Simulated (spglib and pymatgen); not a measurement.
Space group Pnma (No. 62); a = 10.112 Å, b = 3.585 Å, c = 11.064 Å, α = β = γ = 90.00°

```csv
atom,site,symmetry,x,y,z
Lu,4c,.m.,0.1219,0.2500,0.7252
Lu,4c,.m.,0.1346,0.2500,0.0569
Ti,4c,.m.,0.1685,0.2500,0.3842
O,4c,.m.,0.0046,0.7500,0.1059
O,4c,.m.,0.4969,0.2500,0.1525
O,4c,.m.,0.2261,0.2500,0.5477
O,4c,.m.,0.2380,0.7500,0.3867
O,4c,.m.,0.2499,0.2500,0.2294
```

Question: How many optical modes are there at Γ, of which symmetry, and which show in IR and Raman spectra?

Answer: Point group mmm, 32 atoms in the primitive cell, 96 modes. Γ = 16Ag + 8B1g + 16B2g + 8B3g + 8Au + 16B1u + 8B2u + 16B3u. Acoustic: B1u + B2u + B3u. IR active: 15B1u + 7B2u + 15B3u. Raman active: 16Ag + 8B1g + 16B2g + 8B3g. Silent: 8Au. (Labels as in phonopy's character tables, standard setting.)

Structure: Materials Project mp-771031, relaxed with DFT. Worked out with spglib and pymatgen to 0.01 Å.
